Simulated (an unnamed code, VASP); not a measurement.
## Cross-check of TiTeS between VASP and the unnamed code

Aim: how closely do two programs agree when they are given the same cell, functional and k mesh? Of the first pair: The structure shown is the start of the unnamed-code relaxation below; VASP solves that cell, so the two are compared at the walk's first step.

Method: plane waves, with VASP 6.6.1 beside it; PBE, in the unnamed code.

## Step 1: Starting point

The cell holds 3 atoms: 1 Te, 1 Ti and 1 S. Cell: a = 3.635 Å, b = 3.635 Å, c = 29.886 Å, α = 90.0°, β = 90.0°, γ = 120.0°. Vacuum lies along c. The height across the vacuum is the one that the program set for its solve, not the one typed.

## Step 2: unnamed code: relaxation, PBE

The unnamed code runs on its default PAW (the set named soft_2) files.

The two programs are compared at the cell with which this relaxation starts, whose forces are those of its first step.

input.yaml

```yaml
crystal:
  lattice:
    - [3.63504705, 0.0, 0.0]
    - [-1.81752352, 3.14804309, 0.0]
    - [0.0, 0.0, 18.92030911]
  atoms:
    - { symbol: Te, position: [0.66666667, 0.33333333, 0.58042125] }
    - { symbol: Ti, position: [0.0, 0.0, 0.49283787] }
    - { symbol: S, position: [0.33333333, 0.66666667, 0.41957875] }
  periodic: [true, true, false]
kpoints:
  mp_grid: { grid: [8, 8, 1] }
scf:
  occupations: { method: fermi_dirac, width: 0.05 }
hamiltonian:
  xc: pbe
  pseudopotentials: { kind: paw }
output:
  forces: true
  stress: true
relax:
  f_tol: 0.02
  max_steps: 50
  cell: {}
```

On the command line:

```sh
$ dft run input.yaml --threads 4 --pin off --max-ram 8192MiB --backend cpu --events-out ev --progress --plain --runs-dir out
```

Numbers of over 12 decimals in the logs are rounded to 6 here.

The program printed:

```text
Warning: crystal.periodic: the lattice vector that does not repeat stood 0.000° off the slab's normal, 18.920 Å along it as the deck builds it. The run solves the slab on a vector along the normal, 29.886 Å long, with every atom where it was (on the deck's vector they left 15.88 Å outside them, and the widest stretch free of ions among them is 1.66 Å). A fractional position that the run reports is one of the run's ce [...]
crystal.periodic: the lattice vector that does not repeat stood 0.000° off the slab's normal, 18.920 Å along it as the deck builds it. The run solves the slab on a vector along the normal, 29.886 Å long, with every atom where it was (on the deck's vector they left 15.88 Å outside them, and the widest stretch free of ions among them is 1.66 Å). A fractional position that the run reports is one of the run's cell, which [...]
Engine: dft, x86_64-unknown-linux-gnu
Pseudopotentials: kind: paw
Pseudopotential: Te, paw, valence charge 16, recommended cutoff 420 eV (normal), Te.paw
Pseudopotential: Ti, paw, valence charge 12, recommended cutoff 420 eV (normal), Ti.paw
Pseudopotential: S, paw, valence charge 6, recommended cutoff 420 eV (normal), S.paw
Functional definition: PBE
  parameter kappa = 0.804
  parameter beta = 0.066725
  exchange = pbe_x(kappa = kappa, mu = beta*pi^2/3)
  correlation = pbe_c(beta = beta)
Crystal: 3 atoms, lattice volume = 341.998 Å³
Basis set: ecut = 420 eV, 6603 PW (Γ), exchange–correlation on 50×50×400 points (8 copies of the dense FFT grid, shifted against one another)
Bands: 21, of which v1, the nominal top of the filled ones, is band 17 counted from 1 (16 counted from 0)
Symmetry: 6 space group operations
Space group: P3m1 (ITA 156), of the structure as read, at distance tolerance 7.0e-5 Å
k-points: 10 of 64 (time reversal used)
Non-local potential: Te, projectors of the file, l = 0: 2, l = 1: 2, l = 2: 2, l = 3: 2
Non-local potential: Ti, projectors of the file, l = 0: 3, l = 1: 2, l = 2: 3, l = 3: 1
Non-local potential: S, projectors of the file, l = 0: 2, l = 1: 2, l = 2: 2
PAW form: soft (Blöchl's): semilocal exchange-correlation on the pseudo side does not see the compensation charge
PAW one-centre angular grid: Te, 590 points (default); XC on 64 Gauss nodes
PAW one-centre angular grid: Ti, 590 points (default); XC on 64 Gauss nodes
PAW one-centre angular grid: S, 110 points (default); XC on 64 Gauss nodes
Initial density: superposition of atomic densities (neutral atoms: chi_scale 0, normalization atom), corrected by the library's trained network
Initial wavefunctions: pseudopotential atomic-orbital guess
Functional: x = pbe(κ = 0.804, μ = 0.219515), c = pbe(β = 0.066725)
SCF iter   1: F=—  HF=-10384.481244 eV  |F-HF|=—  |Δ(HF+E_count)|=         —  Δρ=2.19e-3  dr2=2.48e-1  ethr=1.77e-3  ⟨swp⟩=13.0  Hψ=1558  notcnv=0
[...]
SCF iter   2: F=—  HF=-10384.796081 eV  |F-HF|=—  |Δ(HF+E_count)|=   2.18e-2  Δρ=4.87e-3  dr2=3.96e-1  ethr=2.17e-4  ⟨swp⟩=3.7  Hψ=382  notcnv=0  recentre
SCF iter   3: F=—  HF=-10384.769511 eV  |F-HF|=—  |Δ(HF+E_count)|=   2.66e-2  Δρ=2.20e-3  dr2=6.09e-2  ethr=2.17e-4  ⟨swp⟩=4.0  Hψ=428  notcnv=0
SCF iter   4: F=—  HF=-10384.765044 eV  |F-HF|=—  |Δ(HF+E_count)|=   4.47e-3  Δρ=2.86e-4  dr2=2.59e-4  ethr=1.79e-4  ⟨swp⟩=2.5  Hψ=349  notcnv=0
SCF iter   5: F=—  HF=-10384.764902 eV  |F-HF|=—  |Δ(HF+E_count)|=   1.42e-4  Δρ=1.20e-4  dr2=1.00e-4  ethr=7.61e-7  ⟨swp⟩=4.1  Hψ=443  notcnv=0
SCF iter   6: F=—  HF=-10384.764895 eV  |F-HF|=—  |Δ(HF+E_count)|=   7.58e-6  Δρ=5.33e-5  dr2=2.26e-5  ethr=2.94e-7  ⟨swp⟩=2.3  Hψ=290  notcnv=0
SCF iter   7: F=-10384.764897 eV  HF=-10384.764897 eV  |F-HF|=7.05e-7  |Δ(HF+E_count)|=   2.14e-6  Δρ=7.58e-6  dr2=1.78e-7  ethr=8.82e-10  ⟨swp⟩=6.6  Hψ=1210  notcnv=0
SCF 3 converged in 7 iterations: F = -10384.764897 eV  dr2 = 1.78e-7
relax step   3: F+E_penalty+E_count = -10384.76489738 eV  Δ(F+E_penalty+E_count) = -8.723e-2 eV  max|allowed force component| = 3.066e-1 eV/Å  Δτ_max = 0.1021 Å  P = -0.366 N/m  Ω = 340.186 Å³  energy of the carried Pulay correction = +3.874e-5 eV  fix = [c, alpha, beta]  reactions: c -0.000 N/m  (7 SCF iters, dr2 threshold 3.00e-7 eV, accepted)
[...]
relax step   4: F+E_penalty+E_count = -10384.77154464 eV  Δ(F+E_penalty+E_count) = -6.647e-3 eV  max|allowed force component| = 5.795e-2 eV/Å  Δτ_max = 0.0229 Å  P = -0.176 N/m  Ω = 336.560 Å³  energy of the carried Pulay correction = +1.169e-4 eV  fix = [c, alpha, beta]  reactions: c -0.000 N/m  (6 SCF iters, dr2 threshold 3.00e-7 eV, accepted)
[...]
relax step   5: F+E_penalty+E_count = -10384.77197423 eV  Δ(F+E_penalty+E_count) = -4.296e-4 eV  max|allowed force component| = 7.920e-3 eV/Å  Δτ_max = 0.0053 Å  P = -0.042 N/m  Ω = 335.281 Å³  energy of the carried Pulay correction = +1.446e-4 eV  fix = [c, alpha, beta]  reactions: c -0.000 N/m  (5 SCF iters, dr2 threshold 2.10e-7 eV, accepted)
[...]
relax step   6: F+E_penalty+E_count = -10384.77182747 eV  Δ(F+E_penalty+E_count) = +1.468e-4 eV  max|allowed force component| = 7.823e-3 eV/Å  Δτ_max = 0.0000 Å  P = -0.041 N/m  Ω = 335.281 Å³  fix = [c, alpha, beta]  reactions: c -0.000 N/m  stress off target by 4.13e-2 N/m on what of the cell is left free  SCF on the basis re-selected at this cell (its energy is not comparable with the rows above)  (7 SCF iters)
basis re-selected at this cell: Δ(F+E_penalty+E_count) = +1.468e-4 eV, ΔP = +0.001 N/m vs the last step (what re-selecting the basis moved, of the pressure what is left beyond the Pulay correction that the steps carried, after the strain that the cell walked since its last selection, with what the two solves' SCF thresholds leave and, on support functions, any second-order correction that the steps lacked; it is no m [...]
SCF converged after 7 iterations
Free energy (F): -10384.771827 eV
Harris-Foulkes:  -10384.771827 eV  (|F-HF|=2.36e-10)
Internal energy: -10384.762241 eV  (E = F + TS)
E sigma→0 (E₀):  -10384.767034 eV
Entropy (-TS):   -0.009586 eV (-3.195 meV/atom)
Fermi energy:    -4.899623 eV
--- Per-component energies (eV) ---
  E_band       = -935.124669
  E_kinetic    = 558.940017
  E_local      = -57721.045826  (includes V_loc(G=0)·N_el)
  E_nonlocal   = -274.491877
  E_hartree    = 28685.133247
  E_xc         = -319.185838
  E_vxc        = -313.880723  (∫ρ·V_xc dr)
  E_paw        = -6309.741842  (= ΣΔE_a)
  E_vpaw       = -554.912651  (= ΣTr[D̂ρ^β])
  E_aug_tail   = -0.000073  (compensation charges beyond the density's cutoff)
  E_ewald      = 24995.629951
  E_smearing   = -0.009586  (= −TS)
  E_closure    = -0.000000  (closes the sum)
  Σ components = -10384.771827   (vs F -10384.771827, Δ=0.00e0)
--- Forces (eV/Å), atoms counted from 1 ---
  atom   1  Te     0.00000000     0.00000000    -0.00022528
  atom   2  Ti    -0.00000000    -0.00000000    -0.00759742
  atom   3  S      0.00000000    -0.00000000     0.00782381
  max |Σ_I F_I| component: 1.12e-6 eV/Å
--- 2D stress c σ (N/m, compression-positive) ---
       -0.041288       0.000000      -0.000000
        0.000000      -0.041288       0.000000
       -0.000000       0.000000      -0.000000
  P = ½ c Tr σ = -0.0413 N/m
--- Relaxed structure (5 steps of the walk, 5 accepted, 1 SCFs on fresh bases) ---
  F+E_penalty+E_count = -10384.77182747 eV   max|allowed force component| = 7.823e-3 eV/Å   (the final SCF, on the basis selected at the relaxed cell)
  cell:  # Å, volume = 335.2805 Å³
    - [3.599169, -2.858258663607403e-9, 0]
    - [-1.799584, 3.116971, 0]
    - [0, 0, 29.886380]
  atoms:
    - { symbol: Te, position: [0.666667, 0.333333, 0.370819] }
    - { symbol: Ti, position: [-2.7992261031104444e-18, 0, 0.307403] }
    - { symbol: S, position: [0.333333, 0.666667, 0.266855] }
```

It took 5.2 s on 4 threads of AMD EPYC 9R45 (Zen 5), shared host; peak memory 0.68 GiB.

The column dr2 measures how far the density is from self-consistency, as an energy; F and HF (Harris–Foulkes) agree once it is small.

## Step 3: VASP: single point, PBE, start cell, pair 1

The same cell, functional, mesh and smearing now go to VASP, with its own data sets.

Lines of VASP's logs that name or quote its potential files are left out.

INCAR

```
SYSTEM = TiTeS
PREC = Accurate
ENCUT = 400
EDIFF = 1E-06
NELM = 120
ISMEAR = -1
SIGMA = 0.05
LREAL = .FALSE.
ALGO = Normal
GGA = PE
NBANDS = 18
LASPH = .TRUE.
LORBIT = 11
LWAVE = .FALSE.
LCHARG = .FALSE.
ISIF = 2
LDIPOL = .TRUE.
IDIPOL = 3
DIPOL = 0.5 0.5 0.315
LVHAR = .TRUE.
GGA_COMPAT = .FALSE.
NELMDL = -8
```

POSCAR

```
TiTeS
1.0
    3.6350470000      0.0000000000      0.0000000000
   -1.8175240000      3.1480430000      0.0000000000
    0.0000000000      0.0000000000     29.8863800000
Te Ti S
1 1 1
Direct
    0.6666669030      0.3333334392      0.3674499555
    0.0000000000      0.0000000000      0.3120031600
    0.3333333721      0.6666665608      0.2656246759
```

KPOINTS

```
Automatic mesh
0
Gamma
8 8 1
0 0 0
```

The projector-augmented-wave data sets are Te, Ti_sv and S (PBE family, release 64).

On the command line:

```sh
$ mpirun -np 1 vasp_std
```

The program printed:

```text
[banner, memory and clock lines left out]
running    1 mpi-ranks, on    1 nodes
 distrk:  each k-point on    1 cores,    1 groups
 distr:  one band on    1 cores,    1 groups

 POSCAR found type information on POSCAR TeTiS
 POSCAR found :  3 types and       3 ions
 LDA part: xc-table for (Slater+PW92), standard interpolation
 POSCAR, INCAR and KPOINTS ok, starting setup
 FFT: planning ... GRIDC
 FFT: planning ... GRID_SOFT
 FFT: planning ... GRID
 WAVECAR not read
 entering main loop
       N       E                     dE             d eps       ncg     rms          rms(c)
DAV:   1     0.149405784366E+03    0.14941E+03   -0.93512E+03   440   0.806E+02
DAV:   2     0.193955573150E+01   -0.14747E+03   -0.14471E+03   460   0.222E+02
DAV:   3    -0.199328302901E+02   -0.21872E+02   -0.21779E+02   648   0.765E+01
DAV:   4    -0.209195609335E+02   -0.98673E+00   -0.98459E+00   490   0.163E+01
DAV:   5    -0.209998504587E+02   -0.80290E-01   -0.80263E-01   576   0.371E+00
DAV:   6    -0.210005004572E+02   -0.65000E-03   -0.64988E-03   496   0.453E-01
DAV:   7    -0.210005219952E+02   -0.21538E-04   -0.21538E-04   600   0.729E-02
DAV:   8    -0.210005221773E+02   -0.18215E-06   -0.18191E-06   504   0.741E-03    0.130E+01
DAV:   9    -0.194173540014E+02    0.15832E+01   -0.32112E+01   488   0.431E+01    0.131E+01
DAV:  10    -0.183472563962E+02    0.10701E+01   -0.29532E+01   494   0.359E+01    0.641E+00
DAV:  11    -0.178554697931E+02    0.49179E+00   -0.20907E+00   408   0.115E+01    0.207E+00
DAV:  12    -0.179082649716E+02   -0.52795E-01   -0.64501E-01   538   0.527E+00    0.223E+00
DAV:  13    -0.178501899987E+02    0.58075E-01   -0.41812E-01   424   0.481E+00    0.724E-01
DAV:  14    -0.178528897758E+02   -0.26998E-02   -0.43822E-02   424   0.154E+00    0.492E-01
[...]
DAV:  23    -0.178497440424E+02   -0.21541E-04   -0.29838E-06   370   0.115E-02    0.610E-03
DAV:  24    -0.178497601590E+02   -0.16117E-04   -0.43888E-07   314   0.436E-03    0.297E-03
DAV:  25    -0.178497760789E+02   -0.15920E-04   -0.10044E-06   338   0.681E-03    0.208E-03
DAV:  26    -0.178497850622E+02   -0.89832E-05   -0.29586E-07   328   0.250E-03    0.211E-03
DAV:  27    -0.178497904732E+02   -0.54110E-05   -0.33545E-07   314   0.392E-03    0.971E-04
DAV:  28    -0.178497932273E+02   -0.27541E-05   -0.90527E-08   290   0.158E-03    0.771E-04
DAV:  29    -0.178497946761E+02   -0.14488E-05   -0.32988E-08   236   0.828E-04    0.440E-04
DAV:  30    -0.178497956619E+02   -0.98577E-06   -0.23558E-08   254   0.547E-04
   1 F= -.17849796E+02 E0= -.17846003E+02  d E =-.758535E-02
```

Hardware: 1 MPI rank of Intel Xeon Platinum 8559C (Emerald Rapids), shared host.

(Part 1 of 2 ends here.)

[Lines on the potential files, build, host, timing and source positions are cut from VASP's logs without a mark.]

[Logs are printed without paths, hosts, clocks, repeated set-up lines and the standing remarks that a program may print on its own settings, such as how far it seeks lower states.]

[Hosts, paths, dates, database ids (printed as entryN), source tags and the programs' standing remarks are cut or masked in the printed files.]

[VASP runs that did not converge can be left out without a line of their own.]
